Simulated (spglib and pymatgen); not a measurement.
## SrNiN structure problem

Given:

```
CELL_PARAMETERS angstrom
      9.08771     0.00000     0.00000
      0.00000    13.20354     0.00000
      0.00000     0.00000     5.20802
ATOMIC_POSITIONS crystal
  Sr 0.49185 0.75000 0.49295
  Sr 0.50815 0.25000 0.50705
  Sr 0.00815 0.25000 0.99295
  Sr 0.99185 0.75000 0.00705
  Sr 0.33235 0.41235 0.97735
  Sr 0.66765 0.58765 0.02265
  Sr 0.16765 0.58765 0.47735
  Sr 0.83235 0.41235 0.52265
  Sr 0.83235 0.08765 0.52265
  Sr 0.16765 0.91235 0.47735
  Sr 0.66765 0.91235 0.02265
  Sr 0.33235 0.08765 0.97735
  Ni 0.15947 0.16156 0.46097
  Ni 0.84053 0.83844 0.53903
  Ni 0.34053 0.83844 0.96097
  Ni 0.65947 0.16156 0.03903
  Ni 0.65947 0.33844 0.03903
  Ni 0.34053 0.66156 0.96097
  Ni 0.84053 0.66156 0.53903
  Ni 0.15947 0.33844 0.46097
  Ni 0.00000 0.00000 0.00000
  Ni 0.50000 0.00000 0.50000
  Ni 0.50000 0.50000 0.50000
  Ni 0.00000 0.50000 0.00000
  N  0.75939 0.75000 0.30875
  N  0.24061 0.25000 0.69125
  N  0.74061 0.25000 0.80875
  N  0.25939 0.75000 0.19125
  N  0.07978 0.42271 0.23441
  N  0.92022 0.57729 0.76559
  N  0.42022 0.57729 0.73441
  N  0.57978 0.42271 0.26559
  N  0.57978 0.07729 0.26559
  N  0.42022 0.92271 0.73441
  N  0.92022 0.92271 0.76559
  N  0.07978 0.07729 0.23441
```

Q: What is the symmetry of this crystal? Give space group, standard cell and sites.

A: Orthorhombic, point group mmm, Pearson symbol oP36; the primitive cell holds 36 atoms. Sites, in one of the equivalent choices of origin:

Space group Pnma (No. 62); a = 9.088 Å, b = 13.204 Å, c = 5.208 Å, α = β = γ = 90.00°

```csv
atom,site,symmetry,x,y,z
Sr,4c,.m.,0.0082,0.2500,0.9929
Sr,8d,1,0.1677,0.5877,0.4773
Ni,8d,1,0.1595,0.1616,0.4610
Ni,4a,-1,0.0000,0.0000,0.0000
N,4c,.m.,0.2406,0.2500,0.6913
N,8d,1,0.0798,0.0773,0.2344
```

Coordinates from mp-21524 of the Materials Project (computed, not measured). Analysis: spglib and pymatgen, 0.01 Å.
